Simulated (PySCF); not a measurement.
Gas-phase reaction: 2 GaHCl₂ + Cl₂ → 2 GaCl₂ + 2 HCl

Computed with PySCF (xtb for GFN2) and rigid-rotor harmonic-oscillator thermochemistry at 1 bar. † marks an energy on the PBE0/def2-TZVP geometry and frequencies; other levels use their own. 6-31G* has spherical d functions here. Open shells (unrestricted): GaCl₂ (multiplicity 2); the rest are closed-shell singlets. GFN2 has no spin-polarisation term. B3LYP is the form with VWN-RPA correlation. Ga: all electrons, no relativistic terms. GaHCl₂, GaCl₂: computed as isolated molecules; such fragments, hydroxides, amides, oligomers or adducts are transient or little studied in the gas. The harmonic model lacks anharmonicity and excited electronic states, which grow with temperature; levels with a mode under 35 cm⁻¹ are left out. Soft modes under 120 cm⁻¹ make the harmonic entropy rough for GaCl₂.

ΔH° and ΔS° at 298 K: B3LYP/6-31G* 9 kJ, 156 J/K; GFN2-xTB 83 kJ, 159 J/K; HF/6-31G* -34 kJ, 155 J/K; M06-2X/def2-TZVP† 24 kJ, 155 J/K; PBE0/def2-QZVP† 24 kJ, 155 J/K.

Question: With the heat capacities included, give log10 K (1 bar) at 600, 800, 1000, 1200, 2000 K from B3LYP/6-31G*, GFN2-xTB, HF/6-31G*, M06-2X/def2-TZVP†, PBE0/def2-QZVP†.

Answer: 
| T (K) | B3LYP/6-31G* | GFN2-xTB | HF/6-31G* | M06-2X/def2-TZVP† | PBE0/def2-QZVP† |
|---|---|---|---|---|---|
| 600 | 7.4 | 1.0 | 11.0 | 6.0 | 6.1 |
| 800 | 7.5 | 2.8 | 10.3 | 6.5 | 6.5 |
| 1000 | 7.6 | 3.8 | 9.8 | 6.8 | 6.8 |
| 1200 | 7.6 | 4.4 | 9.4 | 6.9 | 6.9 |
| 2000 | 7.5 | 5.6 | 8.6 | 7.1 | 7.1 |
